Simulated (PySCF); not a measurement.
Gas-phase reaction: 2 CF3 + 3 Cl2 ⇌ 6 F + 2 CCl3

Computed with PySCF (xtb for GFN2) and rigid-rotor harmonic-oscillator thermochemistry at 1 bar. Table values come from the NASA 1993 polynomials. † marks an energy on the PBE0/def2-TZVP geometry and frequencies; other levels use their own. MP2 and CCSD(T) freeze the core. Open shells (unrestricted): CF3 (multiplicity 2), F (multiplicity 2, electronic degeneracy 6), CCl3 (multiplicity 2); the rest are closed-shell singlets. GFN2 has no spin-polarisation term. Spin-orbit splitting is ignored; it lowers the true energy and changes the entropy of F. MP2 isn't extrapolated to the basis-set limit; its ΔH°(298 K) is 1510.1 kJ in def2-SVP and 1608.0 kJ in def2-TZVPP. CCSD(T) isn't extrapolated to the basis-set limit; its ΔH°(298 K) is 1414.2 kJ in def2-SVP and 1496.5 kJ in def2-TZVPP. The harmonic model lacks anharmonicity and excited electronic states, which grow with temperature; levels with a mode under 35 cm⁻¹ are left out. The table's entry may be an old estimate for CF3, CCl3 (not checked at source).

| level | ΔH°(298 K), kJ | minus table | ΔG°(2500 K), kJ |
|---|---|---|---|
| table | 1575.9 | - | 594.2 |
| BLYP/def2-TZVP† | 1639.0 | 63.1 | 614.9 |
| CCSD(T)/def2-SVP† | 1414.2 | -161.7 | 390.2 |
| GFN2-xTB | 1503.5 | -72.4 | 498.3 |
| HF/def2-TZVP† | 854.5 | -721.4 | -169.5 |
| MP2/def2-SVP† | 1510.1 | -65.8 | 486.0 |
| MP2/def2-TZVPP† | 1608.0 | 32.1 | 583.9 |
| r2SCAN/def2-TZVP† | 1556.6 | -19.3 | 532.5 |
| LDA/def2-TZVP† | 2061.3 | 485.4 | 1037.2 |
| ωB97M-V/def2-TZVP† | 1563.2 | -12.7 | 539.1 |
